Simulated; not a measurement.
Species: Be3, charge 0, multiplicity 1. 
Structure (B3LYP-D3(BJ)/def2-TZVP minimum search):
```xyz
3

Be    -1.0880    -0.6418     0.0047
Be     1.0997    -0.6209     0.0289
Be    -0.0117     1.2627    -0.0336
```

Basis-set convergence of Hartree-Fock and CCSD(T) correlation energies (hartree) with the program. Valence correlation only, unless marked. Spin-orbit coupling is left out. Non-relativistic. The program attaches cautions to a run behind CCSD(T)/def2-SVPD: large difference.

The Hartree-Fock reference is unstable (checked in the largest basis), which strains HF and MP2. The T1 diagnostic of CCSD in the largest basis is 0.039, which is high, so the coupled-cluster rows are less sure than usual.

```
basis        functions      E(HF)  E(corr, CCSD(T))
-----------  ---------  ---------  ----------------
def2-SVPD           36  -43.66150          -0.13067
def2-TZVPPD         66  -43.71448          -0.16081
def2-QZVPPD        108  -43.71780          -0.17144
```

Extrapolating the two largest sets (X = 3 and 4) as X^-3: E(corr) = (64·(-0.17144) - 27·(-0.16081))/37 = -0.1792 Eh, an estimate of the basis-set limit. The largest set recovers 95.7 % of it, the smallest 72.9 %.
